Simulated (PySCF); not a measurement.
Gas-phase reaction: GeS + 3 F = GeF₂ + SF

Computed with PySCF (xtb for GFN2) and rigid-rotor harmonic-oscillator thermochemistry at 1 bar. † marks an energy on the PBE0/def2-TZVP geometry and frequencies; other levels use their own. MP2 freezes the core. 6-31G* has spherical d functions here. Open shells (unrestricted): F (multiplicity 2, electronic degeneracy 6), SF (multiplicity 2, electronic degeneracy 4); the rest are closed-shell singlets. GFN2 has no spin-polarisation term. Spin-orbit splitting is ignored; it lowers the true energy and changes the entropy of F, SF. B3LYP is the form with VWN-RPA correlation. Ge: all electrons, no relativistic terms. MP2 isn't extrapolated to the basis-set limit; its ΔH°(298 K) is -813.6 kJ in def2-SVP and -897.0 kJ in def2-TZVPP. The harmonic model lacks anharmonicity and excited electronic states, which grow with temperature; levels with a mode under 35 cm⁻¹ are left out.

```csv
level,"ΔE electronic, kJ","ΔH°(298 K), kJ","ΔS°(298 K), J/K","ΔG°(2000 K), kJ"
B3LYP/6-31G*,-858,-853,-218,-397
GFN2-xTB,-979,-977,-210,-543
HF/6-31G*,-500,-494,-220,-33
HF/def2-TZVP†,-541,-537,-218,-80
MP2/def2-SVP†,-818,-814,-218,-357
PBE/def2-TZVP†,-934,-929,-218,-473
PBE0/def2-SVP†,-825,-821,-218,-364
ωB97M-V/def2-TZVP†,-890,-886,-218,-429
ωB97X-V/def2-TZVP†,-896,-892,-218,-436
```
ΔH° is lowest at GFN2-xTB and highest at HF/6-31G*. No reference value is set beside these.
